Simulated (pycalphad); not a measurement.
An equivalent pycalphad script:

```python
from pycalphad import Database, equilibrium, calculate, variables as v
import numpy as np
db = Database('COST507.tdb')
comps = ['MG', 'AL', 'CU', 'VA']
phases = ['ALCU_DELTA', 'ALCU_EPSILON', 'ALCU_ETA', 'ALCU_PRIME', 'ALCU_THETA', 'ALCU_ZETA', 'ALMG_BETA', 'ALMG_EPS', 'ALMG_GAMMA', 'BCC_A2', 'CUMG2', 'FCC_A1', 'GAMMA_D83', 'GAMMA_H', 'HCP_A3', 'LAVES_C15', 'LAVES_C36', 'LIQUID', 'QPHASE', 'SPHASE', 'TAU', 'VPHASE']
eq = equilibrium(db, comps, phases, {v.X('AL'): 0.0752, v.X('CU'): 0.0366, v.T: np.arange(1050, 349, -20), v.P: 101325, v.N: 1}, output=['HM', 'SM'])
```

All values are pycalphad results on the COST 507 light-alloy database (1999) (1 atm), not direct measurements. These are 1990s assessments: newer ones move some temperatures and phases. Phase fractions are per mole of atoms. Diffusion is slow at the low end, where real alloys seldom reach equilibrium.

Results at three of the temperatures:

```
T = 650.00 K, P = 101325 Pa, N = 1 mol of atoms
G = -27660 J/mol, H = 7665 J/mol, S = 54.35 J/(mol K)  (SER reference)
chemical potentials (J/mol): Mg -25447, Al -33290, Cu -69791
phase             fraction      x(Mg)      x(Al)      x(Cu)
HCP_A3              0.8783     0.9650     0.0350   5.07e-06
LAVES_C36           0.1217     0.3336     0.3656     0.3008
```

```
T = 570.00 K, P = 101325 Pa, N = 1 mol of atoms
G = -23484 J/mol, H = 5006 J/mol, S = 49.98 J/(mol K)  (SER reference)
chemical potentials (J/mol): Mg -21223, Al -29982, Cu -65002
phase             fraction      x(Mg)      x(Al)      x(Cu)
HCP_A3              0.8492     0.9829     0.0171   1.04e-06
QPHASE              0.0782     0.3750     0.4375     0.1875
LAVES_C36           0.0725     0.3334     0.3642     0.3024
```

```
T = 490.00 K, P = 101325 Pa, N = 1 mol of atoms
G = -19666 J/mol, H = 2587 J/mol, S = 45.41 J/(mol K)  (SER reference)
chemical potentials (J/mol): Mg -17357, Al -27208, Cu -60202
phase             fraction      x(Mg)      x(Al)      x(Cu)
HCP_A3              0.8330     0.9934     0.0066   1.35e-07
QPHASE              0.1223     0.3750     0.4375     0.1875
LAVES_C36           0.0448     0.3334     0.3612     0.3055
```

Changes of the phase set, refined by bisection:

| T (K) | phases above | phases below |
|---|---|---|
| 856.3 | LIQUID | HCP_A3 + LIQUID |
| 789.2 | HCP_A3 + LIQUID | HCP_A3 + LAVES_C15 + LIQUID |
| 770.5 | HCP_A3 + LAVES_C15 + LIQUID | HCP_A3 + LAVES_C36 + LIQUID |
| 768.6 | HCP_A3 + LAVES_C36 + LIQUID | HCP_A3 + LAVES_C36 |
| 641.9 | HCP_A3 + LAVES_C36 | HCP_A3 + LAVES_C36 + QPHASE |

Database names, with the compositions (at.%) that they take in these runs: LAVES_C36: Al 35-37 Mg 33 Cu 30-32; QPHASE: Al 44 Mg 37 Cu 19. HCP_A3 is hcp.
